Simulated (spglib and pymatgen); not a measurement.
Consider the following.

```cif
data_Er8Hf4S20
_chemical_formula_sum 'Er8 Hf4 S20'
_space_group_name_H-M_alt 'P 1'
_space_group_IT_number 1
_cell_length_a 11.51738
_cell_length_b 7.67937
_cell_length_c 7.21373
_cell_angle_alpha 90.000
_cell_angle_beta 90.000
_cell_angle_gamma 90.000
loop_
_space_group_symop_operation_xyz
  'x, y, z'
loop_
_atom_site_label
_atom_site_type_symbol
_atom_site_fract_x
_atom_site_fract_y
_atom_site_fract_z
_atom_site_occupancy
Er1 Er 0.67849 0.00276 0.52379 1
Er2 Er 0.32151 0.99724 0.47621 1
Er3 Er 0.82151 0.99724 0.02379 1
Er4 Er 0.17849 0.00276 0.97621 1
Er5 Er 0.17849 0.49724 0.97621 1
Er6 Er 0.82151 0.50276 0.02379 1
Er7 Er 0.32151 0.50276 0.47621 1
Er8 Er 0.67849 0.49724 0.52379 1
Hf1 Hf 0.50583 0.75000 0.07544 1
Hf2 Hf 0.49417 0.25000 0.92456 1
Hf3 Hf 0.99417 0.25000 0.57544 1
Hf4 Hf 0.00583 0.75000 0.42456 1
S1 S 0.40464 0.53634 0.83854 1
S2 S 0.59536 0.46366 0.16146 1
S3 S 0.09536 0.46366 0.33854 1
S4 S 0.90464 0.53634 0.66146 1
S5 S 0.90464 0.96366 0.66146 1
S6 S 0.09536 0.03634 0.33854 1
S7 S 0.59536 0.03634 0.16146 1
S8 S 0.40464 0.96366 0.83854 1
S9 S 0.68109 0.75000 0.83213 1
S10 S 0.31891 0.25000 0.16787 1
S11 S 0.81891 0.25000 0.33213 1
S12 S 0.18109 0.75000 0.66787 1
S13 S 0.50279 0.75000 0.44761 1
S14 S 0.49721 0.25000 0.55239 1
S15 S 0.99721 0.25000 0.94761 1
S16 S 0.00279 0.75000 0.05239 1
S17 S 0.29253 0.75000 0.18884 1
S18 S 0.70747 0.25000 0.81116 1
S19 S 0.20747 0.25000 0.68884 1
S20 S 0.79253 0.75000 0.31116 1
```

### Question
What is the symmetry of this crystal? Give space group, standard cell and sites.

### Answer
Orthorhombic, point group mmm, Pearson symbol oP32; the primitive cell holds 32 atoms. Sites, in one of the equivalent choices of origin:

Space group Pnma (No. 62); a = 11.517 Å, b = 7.679 Å, c = 7.214 Å, α = 90.00°, β = 90.00°, γ = 90.00°

```csv
atom,site,symmetry,x,y,z
Er,8d,1,0.1785,0.0028,0.9762
Hf,4c,.m.,0.0058,0.7500,0.4246
S,8d,1,0.0954,0.0363,0.3385
S,4c,.m.,0.3189,0.2500,0.1679
S,4c,.m.,0.0028,0.7500,0.0524
S,4c,.m.,0.2075,0.2500,0.6888
```

The structure is the DFT-relaxed one (GGA, GGA+U or r2SCAN) of Materials Project entry mp-1200853. By spglib and pymatgen, symprec 0.01 Å.
